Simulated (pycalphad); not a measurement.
## Freezing of Al-Zn-Sn alloys with rising Zn

All values are pycalphad results on the COST 507 light-alloy database (1999) (1 atm), not direct measurements. These are 1990s assessments: newer ones move some temperatures and phases. Amounts are mole fractions of atoms.

Scheil-Gulliver runs (no diffusion in the solid, steps of 2 K) beside full equilibrium.

```
alloy                  liquidus (°C)  Scheil, half solid (°C)  Scheil, 80 % solid (°C)  Scheil, invariant end (°C)  liquid left at that end  equilibrium solidus (°C)
---------------------  -------------  -----------------------  -----------------------  --------------------------  -----------------------  ------------------------
Al-1.42Zn-7Sn (at.%)             620                      599                      572                         197                     0.05                       219
Al-2.84Zn-7Sn (at.%)               ?                        ?                        ?                         197                     0.08                         ?
Al-5.67Zn-7Sn (at.%)             607                      581                      528                         197                     0.08                       198
Al-8.51Zn-7Sn (at.%)             599                      569                      494                         197                     0.08                       198
Al-11.34Zn-7Sn (at.%)            591                      558                      451                         197                     0.08                       198
```

Q: Some entries are withheld; supply them.

A: 
- Al-2.84Zn-7Sn (at.%), liquidus (°C): 616
- Al-2.84Zn-7Sn (at.%), Scheil, half solid (°C): 593
- Al-2.84Zn-7Sn (at.%), Scheil, 80 % solid (°C): 558
- Al-2.84Zn-7Sn (at.%), equilibrium solidus (°C): 210
